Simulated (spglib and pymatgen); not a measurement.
Simulated powder pattern, Fe Kα, λ = 1.93735 Å (kinematic, ideal powder, no thermal factors, no anomalous dispersion; the 14 strongest lines at most, above 1 %, up to 2θ = 90°):

```
2θ (°)  I/Imax (%)
------  ----------
20.24           64
25.78           27
32.41           32
42.00           42
42.21           98
42.54           13
45.03          100
48.76           30
51.76           31
57.81           30
73.99           18
74.87           17
80.85           17
81.28           18
```

Q: To which candidate does the pattern belong?
A. YSiOs2C, Cmcm (No. 63), a = 3.8798 Å, b = 11.1254 Å, c = 7.1541 Å, α = β = γ = 90.00°
B. Nd2Re2Si2C, C2/m (No. 12), a = 11.1641 Å, b = 4.0722 Å, c = 7.1826 Å, α = γ = 90.00°, β = 127.95°
C. YFe2SiC, Cmcm (No. 63), a = 3.7528 Å, b = 10.4222 Å, c = 6.7429 Å, α = β = γ = 90.00°
D. Y2Re2Si2C, C2/m (No. 12), a = 10.9493 Å, b = 4.0078 Å, c = 6.9495 Å, α = γ = 90.00°, β = 127.52°

A: D, Y2Re2Si2C, C2/m (No. 12), a = 10.9493 Å, b = 4.0078 Å, c = 6.9495 Å, α = γ = 90.00°, β = 127.52°

Other candidates: YSiOs2C, DFT-relaxed, Materials Project mp-1205527; Nd2Re2Si2C, DFT-relaxed, Materials Project mp-1025210; YFe2SiC, DFT-relaxed, Materials Project mp-1206116.

Coordinates from mp-1025205 of the Materials Project (computed, not measured). Worked out with spglib and pymatgen to 0.01 Å.
